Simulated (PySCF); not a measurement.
Be3, SMILES [Be]1[Be][Be]1.

Geometry: B3LYP-D3(BJ)/def2-TZVPD.

Two levels are set side by side: TDA-PBE/def2-TZVPD (PySCF) and TDA-B3LYP/def2-TZVPD (PySCF). Vertical, same geometry. The lowest singlet is HOMO−1→LUMO 99 % with PBE and HOMO→LUMO 100 % with the other functional; states are paired by order. Differences are taken from unrounded values.

| quantity | TDA-PBE |
|---|---|
| lowest singlet excitation (eV) | 1.42 |
| lowest triplet excitation (TDA) (eV) | 0.59 |
| first bright state (f over 0.05) (eV) | 4.55 |
| its oscillator strength | 0.17 |

**Question.** These are the TDA-PBE values. What does TDA-B3LYP give? (Estimate from the structure and the level; the computed values follow.)

**Answer.** 
```csv
quantity,TDA-B3LYP,TDA-PBE minus TDA-B3LYP
lowest singlet excitation (eV),1.47,-0.06
lowest triplet excitation (TDA) (eV),0.74,-0.15
first bright state (f over 0.05) (eV),1.89,2.67
its oscillator strength,0.05,0.12
```

A lower first singlet is the usual sign of a functional without exact exchange. Differences between two approximate levels are no errors against the true value.

Rough cost on one machine, each run with all the roots and properties that it gave: TDA-B3LYP against TDA-PBE within a factor of 2.
